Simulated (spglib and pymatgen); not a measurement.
Tm$_{2}$S$_{2}$O: one structure

Tm$_{2}$S$_{2}$O: monoclinic, a = 8.1851 Å, b = 6.7973 Å, c = 6.7979 Å, α = 90.00°, β = 99.51°, γ = 90.00°.

Task: Give the spacings of the planes (012) and (2 -2 3) and the angle between them.

Result: d(012) = 3.006 Å, d(2 -2 3) = 1.612 Å, angle between normals 60.2°; both lie in the zone [7 4 -2].

Task: Compute d for (3 -1 2) and (231) and their interplanar angle.

Result: d(3 -1 2) = 1.872 Å, d(231) = 1.855 Å, angle between normals 71.2°; both lie in the zone [-7 1 11].

Task: Give the spacings of the planes (101) and (-1 1 2) and the angle between them.

Result: d(101) = 4.784 Å, d(-1 1 2) = 2.965 Å, angle between normals 62.8°; both lie in the zone [-1 -3 1].

Coordinates from mp-8763 of the Materials Project (computed, not measured). Analysis: spglib and pymatgen, 0.01 Å.
